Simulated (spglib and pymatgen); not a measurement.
A powder of Cr₄(SeS)₃ is trigonal.

Simulated powder pattern, Cu Kα1, λ = 1.54056 Å (kinematic, ideal powder, no thermal factors, no anomalous dispersion; the 18 strongest lines at most, above 1 %, up to 2θ = 90°):

| 2θ (°) | I/Imax (%) |
|---|---|
| 15.93 | 25 |
| 17.48 | 7.8 |
| 19.77 | 6.3 |
| 29.03 | 11 |
| 32.19 | 3.0 |
| 33.29 | 100 |
| 43.89 | 66 |
| 51.46 | 39 |
| 54.23 | 6.2 |
| 58.09 | 17 |
| 62.01 | 2.9 |
| 62.68 | 15 |
| 67.34 | 4.9 |
| 69.90 | 15 |
| 73.91 | 4.8 |
| 81.29 | 6.5 |
| 85.30 | 12 |
| 89.53 | 14 |

Q: Assign Miller indices and find the cell.

A: Centring R, a = 6.146 Å, b = 6.146 Å, c = 16.672 Å, α = 90.00°, β = 90.00°, γ = 120.00°. Lines: 15.93° (0003), 17.48° (1 0 -1 1), 19.77° (0 1 -1 2), 29.03° (1 1 -2 0), 32.19° (0006), 33.29° (1 1 -2 3)+(2 -1 -1 3), 43.89° (1 1 -2 6)+(2 -1 -1 6), 51.46° (3 0 -3 0), 54.23° (3 0 -3 3)+(0 3 -3 3), 58.09° (2 -1 -1 9)+(1 1 -2 9), 62.01° (3 0 -3 6)+(0 3 -3 6), 62.68° (4 -2 -2 3)+(2 2 -4 3), 67.34° (0 0 0 12), 69.90° (4 -2 -2 6)+(2 2 -4 6), 73.91° (0 3 -3 9)+(3 0 -3 9), 81.29° (2 2 -4 9)+(4 -2 -2 9), 85.30° (1 4 -5 3)+(4 1 -5 3), 89.53° (0 3 -3 12)+(3 0 -3 12). The structure behind the pattern has space group R3, hexagonal axes (No. 146); the lines alone need not fix it.

Structure: Materials Project mp-1226292, relaxed with DFT. By spglib and pymatgen, symprec 0.01 Å.
